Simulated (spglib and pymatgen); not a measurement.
# AlFe₃C in Pm-3m

Space group Pm-3m (No. 221); a = 3.790 Å, b = 3.790 Å, c = 3.790 Å, α = 90.00°, β = 90.00°, γ = 90.00°

```csv
atom,site,symmetry,x,y,z
Al,1a,m-3m,0.0000,0.0000,0.0000
Fe,3c,4/mm.m,0.0000,0.5000,0.5000
C,1b,m-3m,0.5000,0.5000,0.5000
```

**Question.** What layers does a cut along (211) meet, and what is the surface unit cell?

**Answer.** Surface mesh 5.360 Å × 6.564 Å, angle 90.0°, area 35.18 Å². The stacking repeats (up to a lateral shift) every 1.547 Å. Layers (atoms within 0.1 Å grouped), per mesh:

```tsv
layer	height (Å)	atoms	gap to next (Å)
1	0.00	Fe2	0.77
2	0.77	Al C Fe	0.77
```

Coordinates from mp-22793 of the Materials Project (computed, not measured). Analysis: spglib and pymatgen, 0.01 Å.
